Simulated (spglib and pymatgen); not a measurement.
## CsTaS3 in P6₃mc

```cif
data_Cs2S6Ta2
_chemical_formula_sum 'Cs2 Ta2 S6'
_space_group_name_H-M_alt 'P63mc'
_space_group_IT_number 186
_space_group_name_Hall 'P 6c -2c'
_cell_length_a 7.42757
_cell_length_b 7.42757
_cell_length_c 6.03642
_cell_angle_alpha 90.000
_cell_angle_beta 90.000
_cell_angle_gamma 120.000
loop_
_atom_site_label
_atom_site_type_symbol
_atom_site_symmetry_multiplicity
_atom_site_Wyckoff_symbol
_atom_site_fract_x
_atom_site_fract_y
_atom_site_fract_z
_atom_site_occupancy
Cs1 Cs 2 b 0.66667 0.33333 0.24790 1
Ta1 Ta 2 a 0.00000 0.00000 0.04519 1
S1 S 6 c 0.15289 0.30578 0.24687 1
```

Task: What layers does a cut along (001) meet, and what is the surface unit cell?

Result: Surface mesh 7.428 Å × 7.428 Å, angle 120.0°, area 47.78 Å². The stacking repeats (up to a lateral shift) every 6.036 Å. Layers (atoms within 0.1 Å grouped), per mesh:

```
layer  height (Å)  atoms  gap to next (Å)
-----  ----------  -----  ---------------
1            0.00     Ta             1.22
2            1.22  S3 Cs             1.80
3            3.02     Ta             1.22
4            4.24  S3 Cs             1.80
```

Structure: Materials Project mp-1225870, relaxed with DFT. (spglib and pymatgen; tolerance 0.01 Å.)
